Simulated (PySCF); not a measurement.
Gas-phase reaction: CH3CCl3 + 2 CH3Cl = 2 C2H3Cl + 3 HCl

Method: PySCF energies plus ideal-gas RRHO corrections (1 bar). † marks an energy on the PBE0/def2-TZVP geometry and frequencies. All species are closed-shell singlets.

HF/def2-TZVP† gives ΔH°(298 K) = 35 kJ.

Question: What do M06-2X/def2-TZVP†, r2SCAN/def2-TZVP†, PBE0/def2-SVP† give?

Answer: M06-2X/def2-TZVP†: 96 kJ; r2SCAN/def2-TZVP†: 93 kJ; PBE0/def2-SVP†: 106 kJ. For scale, ΔH°(298 K) is 35 kJ at this level, 93 kJ at ωB97M-V/def2-TZVP†, and runs from 28 to 171 kJ over the 20 levels computed.
